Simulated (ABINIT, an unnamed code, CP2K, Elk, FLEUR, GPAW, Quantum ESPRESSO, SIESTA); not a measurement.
## Code comparison for LiBr (Fm-3m, 2 atoms in the cell)

Self-consistent single point.

```
CELL_PARAMETERS angstrom
      0.00000     2.75000     2.75000
      2.75000     0.00000     2.75000
      2.75000     2.75000     0.00000
ATOMIC_POSITIONS crystal
  Li 0.00000 0.00000 0.00000
  Br 0.50000 0.50000 0.50000
```

All programs got the same cell, k-point mesh and kind of occupations (in the unnamed code's words: kpoints.mp_grid.grid = 10 10 10; scf.occupations.method = fermi_dirac; scf.occupations.width = 0.0037 Ry); potentials, basis and cutoffs are each program's usual ones.

```tsv
code	model	pressure (GPa)	gap on the mesh (eV)	k-points	cutoff
FLEUR	PBE, all-electron FLAPW (FLEUR), scalar-relativistic valence	–	5.130	47	Kmax 4.7 1/bohr
SIESTA	GGA PBE, numerical atomic orbitals DZP, PseudoDojo PBE standard norm-conserving potentials (rewritten from UPF to PSML)	0.33	5.190	560	grid 300 Ry
unnamed code	PBE, default PAW files	0.15	4.937	47	30.9 Ry
ABINIT	PBE, PAW (JTH v2.0 PBE PAW)	-0.07	4.927	47	40 Ry
Quantum ESPRESSO	PBE, GBRV 1.5 ultrasoft (PBE) pseudopotentials	0.13	4.937	47	40 Ry
GPAW	PBE, GPAW PAW datasets PBE (gpaw-data 1.0.1)	0.18	4.934	47	550 eV
CP2K	PBE, GPW, DZVP-MOLOPT-PBE-GTH basis, GTH-PBE potentials (POTENTIAL_UZH)	0.43	4.850	504	grid 400 Ry
Elk	PBE, all-electron FP-LAPW, Elk's shipped species files, default APW+lo basis	–	4.879	47	default
```

A dash marks a value that a program does not give, or that is left out as unsure.

Gaps are read on the mesh.

The spread over the programs that give each value: pressure within 0.50 GPa; gap on the mesh within 0.340 eV.

The starting cell has typed, rounded lattice constants, without a prior relaxation at this level.

Task: Why do the programs differ, and what cannot be compared?

Result: Differences of this kind can come from the potentials, where these differ, and from what each basis and cutoff leave unconverged. The valence holds different numbers of electrons (FLEUR 8, SIESTA 10, the unnamed code 10, ABINIT 10, Quantum ESPRESSO 10, GPAW 8, CP2K 10). The zero of total energies and Fermi levels follows the potentials and each program's conventions, so they are not compared here. SIESTA and CP2K use small atom-centred bases, whose incompleteness enters pressures, forces and empty levels differently from a plane-wave cutoff. FLEUR and Elk treat all electrons, but the usual bases taken here (sphere radii, linearisation, local orbitals, empty states) were not tested for convergence, so the values are no reference for the others. The unnamed code's pressure is given at a fixed set of plane waves, as the other plane-wave codes print theirs. The unnamed code's smearing width was typed in Ry to four decimals, so it matches the others to a few per cent. The programs reduce the same mesh by symmetry to different extents, which changes the work and not the result. In the gap, FLEUR (by 0.195) and SIESTA (by 0.255) lie more than 0.12 eV from the median of the plane-wave programs.

Keys are those of the unnamed code.
